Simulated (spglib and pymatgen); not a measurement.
Simulated powder pattern, Cu Kα, λ = 1.54184 Å (kinematic, ideal powder, no thermal factors, no anomalous dispersion; the 14 strongest lines at most, above 1 %, up to 2θ = 90°):

```csv
2θ (°),I/Imax (%)
28.73,15
32.39,50
34.41,100
37.57,26
39.36,8.0
47.97,6.0
51.86,6.2
55.54,6.3
57.76,43
59.07,12
69.00,17
86.17,7.8
87.29,13
89.14,11
```

Which structure gives this pattern?
(A) Y6NiI10, P-1 (No. 2), a = 7.6547 Å, b = 9.6038 Å, c = 9.6252 Å, α = 107.26°, β = 96.93°, γ = 104.79°
(B) Y4CdNi, F-43m (No. 216), a = b = c = 13.5432 Å, α = β = γ = 90.00°
(C) Y(Ni2B)6, R-3m, hexagonal axes (No. 166), a = b = 9.4920 Å, c = 7.3959 Å, α = β = 90.00°, γ = 120.00°
(D) Y4CdPt, F-43m (No. 216), a = b = c = 13.7162 Å, α = β = γ = 90.00°

B, Y4CdNi, F-43m (No. 216), a = b = c = 13.5432 Å, α = β = γ = 90.00°

Other candidates: Y4CdPt, DFT-relaxed, Materials Project mp-1207813; Y6NiI10, DFT-relaxed, Materials Project mp-1188535; Y(Ni2B)6, DFT-relaxed, Materials Project mp-1106267.

Structure: Materials Project mp-1207794, relaxed with DFT. (spglib and pymatgen; tolerance 0.01 Å.)
